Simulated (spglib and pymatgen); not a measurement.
**Ba(Sb3Os)4: a form to analyse**

This cell was written in a non-standard basis with a shifted origin.

```
CELL_PARAMETERS angstrom
     -4.70258    14.10776    -4.70258
     -4.70258    -4.70258     4.70258
      0.00000    -9.40517     9.40517
ATOMIC_POSITIONS crystal
  Ba 0.75212 0.18909 0.99711
  Os 0.75212 0.68909 0.99711
  Os 0.75212 0.68909 0.49711
  Os 0.25212 0.18909 0.49711
  Os 0.25212 0.18909 0.99711
  Sb 0.91115 0.34336 0.49949
  Sb 0.59309 0.66142 0.18143
  Sb 0.09547 0.16380 0.52478
  Sb 0.25450 0.68671 0.65852
  Sb 0.09547 0.52768 0.84284
  Sb 0.24974 0.69147 0.33570
  Sb 0.40877 0.21438 0.46944
  Sb 0.56780 0.37341 0.97182
  Sb 0.59309 0.03482 0.49473
  Sb 0.91115 0.71676 0.81279
  Sb 0.40877 0.85050 0.15138
  Sb 0.93644 0.00477 0.02240
```

Problem. Determine the space group and list the independent atoms.

Solution. Cubic, point group m-3, Pearson symbol cI34; the primitive cell holds 17 atoms. Sites, in one of the equivalent choices of origin:

Space group Im-3 (No. 204); a = b = c = 9.405 Å, α = β = γ = 90.00°

```json
[
 {"atom": "Ba", "site": "2a", "symmetry": "m-3.", "x": "0.0000", "y": "0.0000", "z": "0.0000"},
 {"atom": "Sb", "site": "24g", "symmetry": "m..", "x": "0.0000", "y": "0.3434", "z": "0.1590"},
 {"atom": "Os", "site": "8c", "symmetry": ".-3.", "x": "0.2500", "y": "0.2500", "z": "0.2500"}
]
```

Structure: Materials Project mp-1106056, relaxed with DFT. (spglib and pymatgen; tolerance 0.01 Å.)
